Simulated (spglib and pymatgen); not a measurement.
## GdDyNi2 in Amm2

Space group Amm2 (No. 38); a = 4.177 Å, b = 3.741 Å, c = 10.218 Å, α = β = γ = 90.00°

```json
[
 {"atom": "Gd", "site": "2b", "symmetry": "mm2", "x": "0.5000", "y": "0.5000", "z": "0.6400"},
 {"atom": "Dy", "site": "2a", "symmetry": "mm2", "x": "0.0000", "y": "0.0000", "z": "0.8620"},
 {"atom": "Ni", "site": "2a", "symmetry": "mm2", "x": "0.0000", "y": "0.0000", "z": "0.5695"},
 {"atom": "Ni", "site": "2b", "symmetry": "mm2", "x": "0.5000", "y": "0.5000", "z": "0.9285"}
]
```

How many optical modes are there at Γ, of which symmetry, and which show in IR and Raman spectra?

Point group mm2, 4 atoms in the primitive cell, 12 modes. Γ = 4A1 + 4B1 + 4B2. Acoustic: A1 + B1 + B2. IR active: 3A1 + 3B1 + 3B2. Raman active: 3A1 + 3B1 + 3B2. Silent: none. (Labels as in phonopy's character tables, standard setting.)

Structure: Materials Project mp-1224615, relaxed with DFT. Worked out with spglib and pymatgen to 0.01 Å.
